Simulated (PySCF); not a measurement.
Gas-phase reaction: 4 CH₃Cl → 2 CH₂Cl₂ + 3 H₂ + C₂H₂ (acetylene)

Energies from PySCF (xtb for GFN2), thermal terms from the rigid-rotor harmonic-oscillator model, ideal gas at 1 bar. The comparison is the NASA 1993 polynomial table, which mixes measured and estimated data. † marks an energy on the PBE0/def2-TZVP geometry and frequencies; other levels use their own. 6-31G* has spherical d functions here. All species are closed-shell singlets.

| level | ΔH°(298 K), kJ |
|---|---|
| table | 365.3 |
| GFN2-xTB | 427.5 |
| HF/6-31G* | 454.5 |
| M06-2X/def2-TZVP† | [?] |
| PBE/def2-TZVP† | [?] |
| ωB97X-V/def2-TZVP† | [?] |

Question: Fill in the missing entries.

Answer: 
- M06-2X/def2-TZVP†, ΔH°(298 K), kJ: 375.1
- PBE/def2-TZVP†, ΔH°(298 K), kJ: 382.8
- ωB97X-V/def2-TZVP†, ΔH°(298 K), kJ: 403.4
